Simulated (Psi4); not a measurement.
Psi4 input (wB97X-D/6-311+G**):

```
memory 1500 MB

molecule {
-1 1
C    -1.25217804    0.08561694   -0.04458645
Si    0.46157010    0.01567277    0.01527222
H    -1.72469201   -0.91091932   -0.03607898
H     1.50208563   -1.09640226    0.07795189
H     1.27369327    1.27420114    0.01183472
symmetry c1
no_reorient
no_com
}

set {
  basis 6-311+G**
  reference rks
  scf_type pk
  dft_radial_points 99
  dft_spherical_points 590
  e_convergence 1e-8
  d_convergence 1e-7
  maxiter 150
}

e = energy('wb97x-d')
print_out(f'\nFINAL {e:.10f} DIPOLE {variable("CURRENT DIPOLE")[0]:.6f} {variable("CURRENT DIPOLE")[1]:.6f} {variable("CURRENT DIPOLE")[2]:.6f}\n')
```

From the last part of the output:

```
      49A      1.738863    50A      1.852483    51A      1.876358
      52A      1.980674    53A      2.125693    54A      2.195878
      55A      2.203473    56A      2.282303    57A      2.473603
      58A      2.771549    59A      2.838945    60A      2.895129
      61A      2.909738    62A      3.102821    63A      3.303251
      64A      3.766813    65A      5.915600    66A     11.637652
      67A     11.745687    68A     11.912032    69A     23.984634
      70A    141.431549

    Final Occupation by Irrep:
              A
    DOCC [    12 ]
    NA   [    12 ]
    NB   [    12 ]

  @RKS Final Energy:  -329.29827628237740

   => Energetics <=

    Nuclear Repulsion Energy =             44.4291258777896658
    One-Electron Energy =                -547.4698858970111814
    Two-Electron Energy =                 193.3428830956271725
    DFT Exchange-Correlation Energy =     -19.5997265878732527
    Empirical Dispersion Energy =          -0.0006727709097526
    VV10 Nonlocal Energy =                  0.0000000000000000
    Total Energy =                       -329.2982762823773442

Computation Completed

Properties will be evaluated at   0.000000,   0.000000,   0.000000 [a0]

Properties computed using the SCF density matrix

 Multipole Moments:

 ------------------------------------------------------------------------------------
     Multipole            Electronic (a.u.)      Nuclear  (a.u.)        Total (a.u.)
 ------------------------------------------------------------------------------------

 L = 1.  Multiply by 2.5417464519 to convert [e a0] to [Debye]
 Dipole X            :          1.2136386            0.0000001            1.2136387
 Dipole Y            :         -0.6618921           -0.0000000           -0.6618921
 Dipole Z            :          0.0574682            0.0000000            0.0574682
 Magnitude           :                                                    1.3835905

 ------------------------------------------------------------------------------------

FINAL -329.2982762824 DIPOLE 1.213639 -0.661892 0.057468

*** Psi4 exiting successfully. Buy a developer a beer!
```

The dipole moment of an ion depends on the origin.
